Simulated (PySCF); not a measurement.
Gas-phase reaction: NH + 3 H2SiNH ⇌ Si(NH2)4 + 2 SiH

Energies from PySCF (xtb for GFN2), thermal terms from the rigid-rotor harmonic-oscillator model, ideal gas at 1 bar. † marks an energy on the PBE0/def2-TZVP geometry and frequencies; other levels use their own. MP2 and CCSD(T) freeze the core. 6-31G* has spherical d functions here. Open shells (unrestricted): NH (multiplicity 3), SiH (multiplicity 2, electronic degeneracy 4); the rest are closed-shell singlets. GFN2 has no spin-polarisation term. Spin-orbit splitting is ignored; it lowers the true energy and changes the entropy of SiH. B3LYP is the form with VWN-RPA correlation. H2SiNH, Si(NH2)4: computed as isolated molecules; such fragments, hydroxides, amides, oligomers or adducts are transient or little studied in the gas. MP2 isn't extrapolated to the basis-set limit; its ΔH°(298 K) is -454.9 kJ in def2-SVP and -471.0 kJ in def2-TZVPP. CCSD(T) isn't extrapolated to the basis-set limit. The harmonic model lacks anharmonicity and excited electronic states, which grow with temperature; levels with a mode under 35 cm⁻¹ are left out. Internal rotation in Si(NH2)4 is treated as a harmonic vibration of one conformer, which makes the entropy rough. Warning, large T1 diagnostic: H2SiNH (CCSD(T)/def2-SVP†).

| level | ΔE electronic, kJ | ΔH°(298 K), kJ | ΔS°(298 K), J/K | ΔG°(1600 K), kJ |
|---|---|---|---|---|
| B3LYP/6-31G* | -493 | -442 | -186 | -159 |
| B3LYP/def2-TZVP† | -498 | -447 | -185 | -165 |
| CCSD(T)/def2-SVP† | -499 | -447 | -185 | -166 |
| GFN2-xTB | -162 | -118 | -175 | 149 |
| M06-2X/def2-TZVP† | -572 | -521 | -185 | -239 |
| MP2/def2-TZVPP† | -523 | -471 | -185 | -189 |
| PBE/def2-SVP | -500 | -450 | -182 | -175 |
| PBE/def2-TZVP† | -499 | -448 | -185 | -166 |
| LDA/def2-TZVP† | -596 | -544 | -185 | -262 |
| ωB97M-V/def2-TZVP† | -545 | -493 | -185 | -211 |
| ωB97X-V/def2-TZVP† | -543 | -491 | -185 | -209 |
ΔH° is lowest at LDA/def2-TZVP† and highest at GFN2-xTB. No reference value is set beside these.
